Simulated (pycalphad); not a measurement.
Source of the numbers: pycalphad with the COST 507 light-alloy database (1999); pressure 1 atm. These are 1990s assessments: newer ones move some temperatures and phases. Phase fractions are per mole of atoms.

Task: Give the equilibrium state of Al-0.49Fe (at.%) at 277 °C.

Result: FCC_A1, fraction 0.979, with <0.01 Fe at.%; AL13FE4, fraction 0.021, with 23.5 Fe at.%.

Database names, with the compositions (at.%) that they take in these runs: AL13FE4: Al 76 Fe 24. FCC_A1 is fcc.
